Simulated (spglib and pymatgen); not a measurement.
# Ta$_{3}$Sn structure problem

```yaml
crystal:
  lattice:
    - [5.29898, 0.00000, 0.00000]
    - [0.00000, 5.29898, 0.00000]
    - [0.00000, 0.00000, 5.29898]
  atoms:
    - { symbol: Ta, position: [0.25000, 0.00000, 0.50000] }
    - { symbol: Ta, position: [0.75000, 0.00000, 0.50000] }
    - { symbol: Ta, position: [0.50000, 0.75000, 0.00000] }
    - { symbol: Ta, position: [0.50000, 0.25000, 0.00000] }
    - { symbol: Ta, position: [0.00000, 0.50000, 0.75000] }
    - { symbol: Ta, position: [0.00000, 0.50000, 0.25000] }
    - { symbol: Sn, position: [0.00000, 0.00000, 0.00000] }
    - { symbol: Sn, position: [0.50000, 0.50000, 0.50000] }
```

Question: Give the reciprocal lattice vectors (with 2π) and the volume of the Brillouin zone.

Answer: rows in 1/Å:
```
1.1857  0.0000  0.0000
0.0000  1.1857  0.0000
0.0000  0.0000  1.1857
```

Zone volume 1.667 Å⁻³.

Question: How many irreducible k-points remain of a Γ-centred 4×4×4 mesh, with time reversal?

Answer: 10 of 64.

Coordinates from mp-30871 of the Materials Project (computed, not measured). (spglib and pymatgen; tolerance 0.01 Å.)
